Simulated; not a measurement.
composition Ga11Cu, cell Ga44Cu4, first heated far above this temperature, then brought to it [in the run: it was liquid; mean temperature 799 K (target 750 K); density 5.47 g/cm³, volume +11 % from the start cell's; one k-point, which a denser mesh shifts by 0.1 GPa in pressure and 0.11 eV/Å in forces]. The atoms began on random sites, so units and networks may differ from a laboratory melt's. Bonds are counted up to Cu-Ga 3.46 Å, Ga-Ga 3.94 Å.

Problem. What distribution of Ga-Cu-Ga angles does PBE give?

Solution. mean 99°, standard deviation 32°.
```
angle (°) | p (1/°)
      1.5 |  0.0000
      4.5 |  0.0000
      7.5 |  0.0000
     10.5 |  0.0000
     13.5 |  0.0000
     16.5 |  0.0000
     19.5 |  0.0000
     22.5 |  0.0000
     25.5 |  0.0000
     28.5 |  0.0000
     31.5 |  0.0000
     34.5 |  0.0000
     37.5 |  0.0000
     40.5 |  0.0001
     43.5 | # 0.0004
     46.5 | #### 0.0020
     49.5 | ######### 0.0045
     52.5 | ############### 0.0074
     55.5 | #################### 0.0101
     58.5 | ########################## 0.0131
     61.5 | ############################## 0.0151
     64.5 | ########################### 0.0137
     67.5 | ########################## 0.0132
     70.5 | ######################## 0.0120
     73.5 | ####################### 0.0118
     76.5 | ##################### 0.0104
     79.5 | ##################### 0.0104
     82.5 | #################### 0.0098
     85.5 | ################## 0.0092
     88.5 | ################## 0.0092
     91.5 | ################# 0.0087
     94.5 | ################# 0.0087
     97.5 | ################# 0.0087
    100.5 | ################ 0.0083
    103.5 | ################# 0.0088
    106.5 | ################ 0.0083
    109.5 | ################ 0.0079
    112.5 | ################# 0.0086
    115.5 | ################# 0.0087
    118.5 | ################## 0.0089
    121.5 | ################# 0.0085
    124.5 | ################ 0.0082
    127.5 | ################# 0.0088
    130.5 | ################ 0.0080
    133.5 | ############### 0.0074
    136.5 | ############# 0.0064
    139.5 | ############ 0.0060
    142.5 | ############ 0.0059
    145.5 | ########### 0.0056
    148.5 | ########### 0.0054
    151.5 | ########## 0.0052
    154.5 | ######## 0.0042
    157.5 | ####### 0.0035
    160.5 | ###### 0.0031
    163.5 | ###### 0.0029
    166.5 | #### 0.0021
    169.5 | ### 0.0017
    172.5 | ### 0.0015
    175.5 | # 0.0007
    178.5 | # 0.0003
```
